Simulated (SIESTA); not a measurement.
Worked example: self-consistent single point of AlB2 (P6/mmm, 3 atoms in the cell) in SIESTA.

Level of theory: GGA PBE, numerical atomic orbitals DZP, PseudoDojo PBE standard norm-conserving potentials (rewritten from UPF to PSML) (SIESTA 5.4.2).

```yaml
crystal:
  lattice:
    - [2.94473, 0.00000, 0.00000]
    - [-1.47237, 2.55021, 0.00000]
    - [0.00000, 0.00000, 3.21164]
  atoms:
    - { symbol: Al, position: [0.00000, 0.00000, 0.00000] }
    - { symbol: B, position: [0.66667, 0.33333, 0.50000] }
    - { symbol: B, position: [0.33333, 0.66667, 0.50000] }
```

Reference input (self-consistent single point, DFT, GGA PBE, numerical atomic orbitals DZP, PseudoDojo PBE standard norm-conserving potentials (rewritten from UPF to PSML)): XC.functional = GGA; XC.authors = PBE; potentials = PseudoDojo PBE standard; PAO.BasisSize = DZP; PAO.EnergyShift = 0.01 Ry; MeshCutoff = 350 Ry; kgrid.MonkhorstPack = 13 13 10; OccupationFunction = MP; OccupationMPOrder = 0; ElectronicTemperature = 200 meV; MaxSCFIterations = 150; SCF.Mixer.Method = Broyden. This run's input differs from it in these lines:

```diff
@@ -29,5 +29,5 @@
 %block kgrid.MonkhorstPack
-   13   0   0  0.0
-    0  13   0  0.0
-    0   0  10  0.0
+    9   0   0  0.0
+    0   9   0  0.0
+    0   0   7  0.0
 %endblock kgrid.MonkhorstPack
```

Output (repeated stretches shortened):

```
        iscf     Eharris(eV)        E_KS(eV)     FreeEng(eV)     dDmax    Ef(eV) dHmax(eV)
   scf:    1     -204.748436     -221.839715     -221.843909  1.847222 -5.779583  2.974309
   scf:    2     -222.926121     -222.412598     -222.417187  0.043981 -5.742831  1.852022
   scf:    3     -222.990546     -222.797410     -222.807242  0.052232 -5.668474  0.084653
   scf:    4     -222.797247     -222.797656     -222.807273  0.008675 -5.666742  0.072218
   scf:    5     -222.797423     -222.797702     -222.808366  0.005543 -5.668648  0.011851
   [... 7 lines left out ...]
   scf:   13     -222.797617     -222.797618     -222.808393  0.000026 -5.672717  0.000175
   scf:   14     -222.797617     -222.797618     -222.808393  0.000018 -5.672748  0.000121
   scf:   15     -222.797617     -222.797617     -222.808393  0.000011 -5.672767  0.000093
   scf:   16     -222.797617     -222.797617     -222.808393  0.000008 -5.672781  0.000072
SCF Convergence by DM+H criterion
max |DM_out - DM_in|         :     0.0000082862
max |H_out - H_in|      (eV) :     0.0000723012
SCF cycle converged after 16 iterations

Using DM_out to compute the final energy and forces

siesta: E_KS(eV) =             -222.7976

siesta: E_KS - E_eggbox =      -222.7976

siesta: Atomic forces (eV/Ang):
     1   -0.000000    0.000000   -0.000000
     2   -0.000057    0.000035    0.000000
     3    0.000057   -0.000035    0.000000
   Tot   -0.000000    0.000000    0.000000
   Max    0.000057
   Res    0.000032    sqrt( Sum f_i^2 / 3N )
   Max    0.000057    constrained

Stress tensor Voigt[x,y,z,yz,xz,xy] (kbar):     -181.06     -181.07      -80.39       -0.00       -0.00       -0.01
(Free)E + p*V (eV/cell)     -220.5879
Target enthalpy (eV/cell)     -222.8084

   [... lines left out ...]
siesta: FreeEng =      -222.808393
siesta: Cell volume =         24.118489 Ang**3
siesta:         147.50507052        147.50759225  kBar
   [... lines left out ...]
              0.043   0.057   0.030   0.057   0.043
   3  2.877  -0.037   0.683  -0.046  -0.055  -0.046   0.725   0.695   0.725
              0.043   0.057   0.030   0.057   0.043

mulliken: Qtot =        9.000

Mulliken Atomic Populations:
Atom #   charge [q] valence [e]  Species
     1    -0.246761    3.246761  Al
     2     0.123380    2.876620  B
     3     0.123380    2.876620  B
 Total    -0.000000
```

The run converged in 16 iterations. Against the reference run the free energy rises by 1.1 meV/atom and the pressure goes from 15.60 to 14.75 GPa.

The starting cell comes from a database of computed structures (which also holds hypothetical and non-ambient phases and stackings), without a prior relaxation at this level. Its lattice was rescaled by a random factor within 2.5 % of one. Values carry the incompleteness of an atom-centred basis. With a pressure of about 15 GPa the cell is away from its equilibrium volume at this level.

Cost on one core of a shared machine: roughly 50 s.
